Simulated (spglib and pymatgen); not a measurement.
Space group P4/mbm (No. 127); a = b = 7.4208 Å, c = 4.2744 Å, α = β = γ = 90.00°

```csv
atom,site,symmetry,x,y,z
Sm,4h,m.2m,0.1794,0.3206,0.5000
Cd,2a,4/m..,0.0000,0.0000,0.0000
Ge,4g,m.2m,0.3804,0.1196,0.0000
```

All Sm atoms are moved by 0.15 Å along [100], the rest is kept.

Give the symmetry of the changed crystal and its independent sites.

Orthorhombic, point group mm2 (order 4, from 16), Pearson symbol oP10. (No energy is implied.) Sites in one of the equivalent settings:

Space group Pmc2₁ (No. 26); a = 4.2744 Å, b = c = 7.4208 Å, α = β = γ = 90.00°

```
atom  site  symmetry       x       y       z
----  ----  --------  ------  ------  ------
Sm      2b       m..  0.5000  0.4294  0.1996
Sm      2b       m..  0.5000  0.0706  0.8408
Cd      2a       m..  0.0000  0.7500  0.0000
Ge      2a       m..  0.0000  0.1304  0.1196
Ge      2a       m..  0.0000  0.6304  0.3804
```

Structure: Materials Project mp-1095083, relaxed with DFT. (spglib and pymatgen; tolerance 0.01 Å.)
